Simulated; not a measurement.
The gradient vanishes at this geometry of [Ge(Me)3Cl]+ (point group Cs).

```xyz
14

C      0.6083    -1.6947     0.7589
Ge     0.4478    -0.0185    -0.2211
C     -1.6476    -0.0331    -0.9309
C      0.6523     1.7552     0.5587
Cl     1.3642    -0.1426    -2.1579
H      1.6597    -1.7640     1.0805
H     -0.0499    -1.6742     1.6366
H      0.3677    -2.5433     0.1085
H     -1.7161    -0.9905    -1.4534
H     -2.1251     0.0248     0.0540
H     -1.6943     0.8646    -1.5524
H      0.4425     2.5287    -0.1888
H      1.7030     1.8305     0.8816
H     -0.0126     1.8569     1.4257
```
Charge +1, spin multiplicity 2.

Task: Minimum or saddle, according to PBE/def2-TZVP, unrestricted as run?

Result: Minimum. Vibrational wavenumbers (cm⁻¹): 93, 106, 109, 112, 130, 151, 156, 158, 291, 408, 545, 546, 573, 603, 693, 762, 778, 838, 1053, 1173, 1214, 1342, 1360, 1362, 1370, 1383, 1398, 2974, 2976, 2997, 3069, 3071, 3106, 3107, 3149, 3172. At this point <S²> = 0.75.
